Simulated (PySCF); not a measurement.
Gas-phase reaction: 2 SiOCl₂ = 2 Si + 2 Cl₂ + O₂

Computed with PySCF and rigid-rotor harmonic-oscillator thermochemistry at 1 bar. † marks an energy on the PBE0/def2-TZVP geometry and frequencies; other levels use their own. MP2 and CCSD(T) freeze the core. 6-31G* has spherical d functions here. Open shells (unrestricted): Si (multiplicity 3, electronic degeneracy 9), O₂ (multiplicity 3); the rest are closed-shell singlets. Spin-orbit splitting is ignored; it lowers the true energy and changes the entropy of Si. B3LYP is the form with VWN-RPA correlation. SiOCl₂: computed as isolated molecules; such fragments, hydroxides, amides, oligomers or adducts are transient or little studied in the gas. MP2 isn't extrapolated to the basis-set limit; its ΔH°(298 K) is 1755.9 kJ in def2-SVP and 1887.2 kJ in def2-TZVPP. CCSD(T) isn't extrapolated to the basis-set limit; its ΔH°(298 K) is 1647.7 kJ in def2-SVP and 1774.7 kJ in def2-TZVPP. The harmonic model lacks anharmonicity and excited electronic states, which grow with temperature; levels with a mode under 35 cm⁻¹ are left out.

| level | ΔE electronic, kJ | ΔH°(298 K), kJ | ΔS°(298 K), J/K | ΔG°(1200 K), kJ |
|---|---|---|---|---|
| B3LYP/6-31G* | 1672 | 1660 | 385 | 1200 |
| BLYP/def2-TZVP† | 1715 | 1703 | 385 | 1243 |
| CCSD(T)/def2-SVP† | 1659 | 1648 | 385 | 1188 |
| HF/def2-TZVP† | 1527 | 1516 | 385 | 1056 |
| MP2/def2-SVP† | 1767 | 1756 | 385 | 1296 |
| MP2/def2-TZVPP† | 1898 | 1887 | 385 | 1427 |
| PBE/def2-SVP | 1707 | 1696 | 382 | 1239 |
| PBE0/def2-QZVP† | 1764 | 1753 | 385 | 1293 |
| PBE0/def2-SVP† | 1705 | 1694 | 385 | 1234 |
| ωB97M-V/def2-TZVP† | 1822 | 1811 | 385 | 1351 |
ΔH° is lowest at HF/def2-TZVP† and highest at MP2/def2-TZVPP†. No reference value is set beside these.
